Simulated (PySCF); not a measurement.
Isomers of C2H6N2O. All species are isolated molecules in the gas phase. One relaxed conformer stands for each flexible species; it need not be the lowest. Strings in code marks are SMILES.

The four lowest singlet excitations (Tamm–Dancoff). These are r2SCAN-D4/def2-TZVP run with PySCF 2.14.0 values and carry that method's errors. Excitations are Tamm–Dancoff values on a coarser integration grid. The basis has no diffuse functions, so Rydberg states are missing or too high.

```
state  energy (eV)  wavelength (nm)  oscillator strength
-----  -----------  ---------------  -------------------
S1            6.18              200                0.007
S2            6.61              188                0.007
S3            7.02              177                0.097
S4            7.10              175                0.050
```

### Question
Identify which member gives these states.
A. `[H]/N=C/NCO`
B. `[H]/N=C(\N)OC`
C. `NCNC=O`
D. `NC/N=C/O`

### Answer
A, `[H]/N=C/NCO`
